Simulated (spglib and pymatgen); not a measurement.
# NaHg3: one structure

A powder of NaHg3 is hexagonal.

Simulated powder pattern, Cu Kα, λ = 1.54184 Å (kinematic, ideal powder, no thermal factors, no anomalous dispersion; the 18 strongest lines at most, above 1 %, up to 2θ = 90°):

```tsv
2θ (°)	I/Imax (%)
15.52	9.9
23.10	23
27.04	11
31.33	24
34.39	25
35.85	100
44.29	5.9
45.48	8.5
47.20	16
55.76	19
61.15	3.5
62.56	20
65.36	3.0
67.18	22
68.09	16
75.99	3.9
81.09	3.3
88.65	8.3
```

Question: Index the lines and give the lattice centring and cell parameters.

Answer: Centring P, a = b = 6.5946 Å, c = 5.2149 Å, α = β = 90.00°, γ = 120.00°. Lines: 15.52° (1 0 -1 0), 23.10° (1 0 -1 1), 27.04° (1 1 -2 0), 31.33° (2 0 -2 0), 34.39° (0002), 35.85° (2 0 -2 1), 44.29° (1 1 -2 2), 45.48° (2 1 -3 1), 47.20° (2 0 -2 2), 55.76° (2 2 -4 0), 61.15° (3 1 -4 1), 62.56° (2 0 -2 3), 65.36° (4 0 -4 0), 67.18° (2 2 -4 2), 68.09° (4 0 -4 1), 75.99° (4 0 -4 2), 81.09° (2 0 -2 4), 88.65° (4 0 -4 3). The structure behind the pattern has space group P6₃/mmc (No. 194); the lines alone need not fix it.

Coordinates from mp-1186152 of the Materials Project (computed, not measured). (spglib and pymatgen; tolerance 0.01 Å.)
